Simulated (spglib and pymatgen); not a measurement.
Space group R-3m, hexagonal axes (No. 166); a = b = 4.0509 Å, c = 19.3761 Å, α = β = 90.00°, γ = 120.00°

```tsv
atom	site	symmetry	x	y	z
Li	3b	-3m	0.0000	0.0000	0.5000
Dy	3a	-3m	0.0000	0.0000	0.0000
Se	6c	3m	0.0000	0.0000	0.2491
```

Problem. List all atoms of the conventional cell.

Solution. 12 atoms, in fractional coordinates:

```tsv
atom	x	y	z
Li	0.0000	0.0000	0.5000
Li	0.3333	0.6667	0.1667
Li	0.6667	0.3333	0.8333
Dy	0.0000	0.0000	0.0000
Dy	0.3333	0.6667	0.6667
Dy	0.6667	0.3333	0.3333
Se	0.0000	0.0000	0.2491
Se	0.0000	0.0000	0.7509
Se	0.3333	0.6667	0.4176
Se	0.3333	0.6667	0.9158
Se	0.6667	0.3333	0.0842
Se	0.6667	0.3333	0.5824
```

The structure is the DFT-relaxed one (GGA, GGA+U or r2SCAN) of Materials Project entry mp-15795. Worked out with spglib and pymatgen to 0.01 Å.
